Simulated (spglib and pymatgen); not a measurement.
Space group F-43m (No. 216); a = 13.316 Å, b = 13.316 Å, c = 13.316 Å, α = 90.00°, β = 90.00°, γ = 90.00°

```csv
atom,site,symmetry,x,y,z
Lu,16e,.3m,0.6450,0.6450,0.6450
Lu,24f,2.mm,0.0000,0.0000,0.1892
Lu,24g,2.mm,0.0650,0.2500,0.2500
Cd,16e,.3m,0.4176,0.4176,0.4176
Pd,16e,.3m,0.8549,0.8549,0.8549
```

### Question
What layers does a cut along (001) meet, and what is the surface unit cell?

### Answer
Surface mesh 9.416 Å × 9.416 Å, angle 90.0°, area 88.65 Å². The stacking repeats (up to a lateral shift) every 6.658 Å. Layers (atoms within 0.1 Å grouped), per mesh:

```csv
layer,height (Å),atoms,gap to next (Å)
1,0.00,Lu4,0.87
2,0.87,Lu,0.23
3,1.10,Cd2,0.83
4,1.93,Lu2 Pd2,0.59
5,2.52,Lu,0.81
6,3.33,Lu4,0.81
7,4.14,Lu,0.59
8,4.73,Pd2 Lu2,0.83
9,5.56,Cd2,0.23
10,5.79,Lu,0.87
```

Structure: Materials Project mp-1210768, relaxed with DFT. By spglib and pymatgen, symprec 0.01 Å.
